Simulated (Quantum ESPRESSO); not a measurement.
Input and output of a self-consistent single point for AlCo (P1, 2 atoms in the cell) (Quantum ESPRESSO).

Computed with PBE, PSlibrary PAW (PBE) pseudopotentials (plane waves; Quantum ESPRESSO).

```
CELL_PARAMETERS angstrom
      2.81940     0.00000     0.00000
      0.00000     2.81940     0.00000
      0.00000     0.00000     2.81940
ATOMIC_POSITIONS crystal
  Al 0.00450 0.99954 0.99619
  Co 0.49550 0.50046 0.50381
```

Reference input (self-consistent single point, DFT, PBE, plane waves, PSlibrary PAW (PBE) pseudopotentials): ecutwfc = 50 Ry; ecutrho = 300 Ry; occupations = smearing; smearing = mp; degauss = 0.019992 Ry; potentials = {Al: Al.pbe-n-kjpaw_psl.1.0.0.UPF, Co: Co.pbe-n-kjpaw_psl.1.0.0.UPF}; K_POINTS = automatic 8 8 8 0 0 0; conv_thr = 1e-10 Ry; mixing_beta = 0.7. This run's input differs from it in these lines:

```diff
@@ -34,3 +34,3 @@
 K_POINTS automatic
-8 8 8  0 0 0
+9 9 9  0 0 0
```

Output (repeated stretches shortened):

```
     Self-consistent Calculation

     iteration #  1     ecut=    50.00 Ry     beta= 0.70

---- Real-time Memory Report at c_bands before calling an iterative solver
           106 MiB given to the printing process from OS
            71 MiB allocation reported by mallinfo(arena+hblkhd)
------------------

     total energy              =    -201.54730727 Ry
     estimated scf accuracy    <       0.14028925 Ry

     iteration #  2     ecut=    50.00 Ry     beta= 0.70

---- Real-time Memory Report at c_bands before calling an iterative solver
           144 MiB given to the printing process from OS
   [... lines left out ...]

---- Real-time Memory Report at c_bands before calling an iterative solver
           146 MiB given to the printing process from OS
            77 MiB allocation reported by mallinfo(arena+hblkhd)
------------------

     total energy              =    -201.64636147 Ry
     estimated scf accuracy    <          5.3E-10 Ry

     iteration # 10     ecut=    50.00 Ry     beta= 0.70

---- Real-time Memory Report at c_bands before calling an iterative solver
           146 MiB given to the printing process from OS
            77 MiB allocation reported by mallinfo(arena+hblkhd)
------------------
     End of self-consistent calculation

     the Fermi energy is    12.7736 ev

!    total energy              =    -201.64636147 Ry
     estimated scf accuracy    <          3.4E-12 Ry
     smearing contrib. (-TS)   =       0.00044667 Ry
     internal energy E=F+TS    =    -201.64680814 Ry

      -> PAW hartree energy AE =      66.31402587 Ry
      -> PAW hartree energy PS =     -66.14705389 Ry
      -> PAW xc energy AE      =    -156.57718461 Ry
      -> PAW xc energy PS      =      35.17816357 Ry
      -> total E_H with PAW    =      18.83085301 Ry
      -> total E_XC with PAW   =    -156.87186168 Ry

     convergence has been achieved in  10 iterations

     Forces acting on atoms (cartesian axes, Ry/au):

     atom    1 type  1   force =    -0.00829761    0.00085128    0.00702273
     atom    2 type  2   force =     0.00829761   -0.00085128   -0.00702273

     Total force =     0.015420     Total SCF correction =     0.000000

          total   stress  (Ry/bohr**3)                   (kbar)     P=       62.74
   0.00042508  -0.00000087  -0.00000719           62.53       -0.13       -1.06
  -0.00000087   0.00042833   0.00000074           -0.13       63.01        0.11
  -0.00000719   0.00000074   0.00042601           -1.06        0.11       62.67

   JOB DONE.
```

The run converged in 10 iterations. Against the reference run the free energy goes down by 3.4 meV/atom, the pressure goes from 6.40 to 6.27 GPa and the largest force stays at 0.280 eV/Å.

The starting cell comes from a database of computed structures (which also holds hypothetical and non-ambient phases and stackings), without a prior relaxation at this level. Its atoms were displaced at random from the sites of space group no. 221. Spin polarisation is off. With a pressure of about 6 GPa the cell is away from its equilibrium volume at this level.
